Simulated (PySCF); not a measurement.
C₂H₃BF₂O, SMILES FB1OC[C@H]1F.

The structure is a stationary point at B3LYP-D3(BJ)/def2-SVP. The structure was generated by enumeration; whether it is a known compound was not checked.

All values below come from PySCF with B3LYP-D3(BJ)/def2-SVP.

Harmonic, unscaled wavenumbers; measured fundamentals usually lie a few per cent lower.

```tsv
mode	ν (cm⁻¹)	IR (km/mol)	moving atoms (share of kinetic energy)
1	145	5.4	O 41 %, F 22 %, C 18 %, H 18 %
2	189	4.9	F 80 %, C 10 %
3	351	7.0	F 34 %, C 22 %, B 18 %, H 16 %, O 10 %
4	450	6.6	C 31 %, F 29 %, H 23 %, O 11 %
5	625	5.9	F 36 %, C 27 %, O 20 %, B 12 %
6	642	22.2	B 48 %, F 28 %, O 12 %, H 9 %
7	810	7.0	C 32 %, H 25 %, F 19 %, B 14 %, O 10 %
8	888	27.1	C 40 %, H 37 %, O 11 %
9	958	71.9	C 48 %, O 37 %, H 13 %
10	1042	10.7	C 63 %, H 31 %
11	1142	69.3	C 36 %, H 32 %, F 19 %
12	1157	8.0	H 64 %, C 25 %
13	1186	28.9	H 72 %, C 18 %
14	1199	60.1	H 38 %, B 32 %, C 16 %, O 13 %
15	1315	43.9	H 70 %, C 13 %, B 9 %
16	1405	8.7	H 44 %, C 31 %, B 16 %
17	1469	62.7	H 80 %, B 11 %
18	1552	368.2	B 63 %, H 13 %, F 11 %
19	3065	25.2	H 95 %
20	3075	14.9	H 92 %
21	3143	15.1	H 89 %, C 11 %
```
